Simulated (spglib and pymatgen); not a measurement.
## PrPt₃ in Pm-3m

Space group Pm-3m (No. 221); a = 4.1979 Å, b = 4.1979 Å, c = 4.1979 Å, α = 90.00°, β = 90.00°, γ = 90.00°

| atom | site | symmetry | x | y | z |
|---|---|---|---|---|---|
| Pr | 1a | m-3m | 0.0000 | 0.0000 | 0.0000 |
| Pt | 3c | 4/mm.m | 0.0000 | 0.5000 | 0.5000 |

Problem. Generate every atomic position in the conventional cell.

Solution. 4 atoms, in fractional coordinates:

```csv
atom,x,y,z
Pr,0.0000,0.0000,0.0000
Pt,0.0000,0.5000,0.5000
Pt,0.5000,0.0000,0.5000
Pt,0.5000,0.5000,0.0000
```

Structure: Materials Project mp-12598, relaxed with DFT. Analysis: spglib and pymatgen, 0.01 Å.
